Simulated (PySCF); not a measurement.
Gas-phase reaction: GaH3.NH3 + 2 N2 → GaNH2 + 2 N2H2

Energies from PySCF (xtb for GFN2), thermal terms from the rigid-rotor harmonic-oscillator model, ideal gas at 1 bar. † marks an energy on the PBE0/def2-TZVP geometry and frequencies; other levels use their own. 6-31G* has spherical d functions here. All species are closed-shell singlets. B3LYP is the form with VWN-RPA correlation. Ga: all electrons, no relativistic terms. Adducts (GaH3.NH3) have no counterpoise correction, and HF, PBE, BLYP, B3LYP and PBE0 lack dispersion. GaH3.NH3, GaNH2: computed as isolated molecules; such fragments, hydroxides, amides, oligomers or adducts are transient or little studied in the gas. The harmonic model lacks anharmonicity and excited electronic states, which grow with temperature; levels with a mode under 35 cm⁻¹ are left out. Soft modes under 120 cm⁻¹ make the harmonic entropy rough for GaH3.NH3.

```
level              ΔE electronic, kJ  ΔH°(298 K), kJ  ΔS°(298 K), J/K  ΔG°(1600 K), kJ
-----------------  -----------------  --------------  ---------------  ---------------
B3LYP/6-31G*                     428             453               21              447
B3LYP/def2-TZVP†                 425             450               21              445
GFN2-xTB                          58              83               19               82
PBE0/def2-QZVP†                  414             439               21              434
PBE0/def2-SVP†                   428             453               21              448
PBE0/def2-TZVP                   423             449               21              444
r2SCAN/def2-TZVP†                450             475               21              470
```
ΔH° is lowest at GFN2-xTB and highest at r2SCAN/def2-TZVP†. No reference value is set beside these.
